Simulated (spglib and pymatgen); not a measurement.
Input:

```
CELL_PARAMETERS angstrom
      7.39200     0.00000     0.00000
      0.00000     7.39200     0.00000
      0.00000     0.00000     4.37415
ATOMIC_POSITIONS crystal
  Nd 0.68017 0.18017 0.50000
  Nd 0.31983 0.81983 0.50000
  Nd 0.81983 0.68017 0.50000
  Nd 0.18017 0.31983 0.50000
  Mg 0.00000 0.00000 0.00000
  Mg 0.50000 0.50000 0.00000
  Si 0.11447 0.61447 0.00000
  Si 0.88553 0.38553 0.00000
  Si 0.38553 0.11447 0.00000
  Si 0.61447 0.88553 0.00000
```

Problem. Determine the space group and list the independent atoms.

Solution. Tetragonal, point group 4/mmm, Pearson symbol tP10; the primitive cell holds 10 atoms. Sites, in one of the equivalent choices of origin:

Space group P4/mbm (No. 127); a = b = 7.392 Å, c = 4.374 Å, α = β = γ = 90.00°

```tsv
atom	site	symmetry	x	y	z
Nd	4h	m.2m	0.1802	0.3198	0.5000
Mg	2a	4/m..	0.0000	0.0000	0.0000
Si	4g	m.2m	0.3855	0.1145	0.0000
```

Structure: Materials Project mp-1205494, relaxed with DFT. (spglib and pymatgen; tolerance 0.01 Å.)
